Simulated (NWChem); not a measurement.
C4H5, doublet; SMILES C=[C]C=C

```xyz
9

C     -0.1818    -1.8894     0.0000
C      0.1514    -0.6283     0.0000
C      0.4999     0.6794     0.0000
C     -0.3822     1.7602     0.0000
H     -0.3301    -2.4488    -0.9340
H     -0.3301    -2.4488     0.9340
H      1.5776     0.8934     0.0000
H     -1.4633     1.6067     0.0000
H     -0.0031     2.7833     0.0000
```
Atoms are numbered in this order, from 1.

All runs: NWChem. Pople sets run with spherical d functions. Spin-unrestricted. In the optimisation the excess spin sits in a" (Cs, its own frame). Structure relaxed at the PBE0/def2-SVP, spin-unrestricted level. No stability test was run on the SCF state. Level: B3LYP/6-31G* with COSMO at NWChem's default radii, gas-phase geometry; rows give the dielectric constant. Reactions with the solvent are ignored.

| dielectric constant | electrostatic solvation energy (kcal/mol) | dipole in solution (D) |
|---|---|---|
| 7.6 | -1.7 | 0.15 |
| 11.7 | -1.8 | 0.15 |
| 25.0 | -1.9 | 0.15 |
| 37.5 | -1.9 | 0.15 |
| 46.7 | -1.9 | 0.15 |
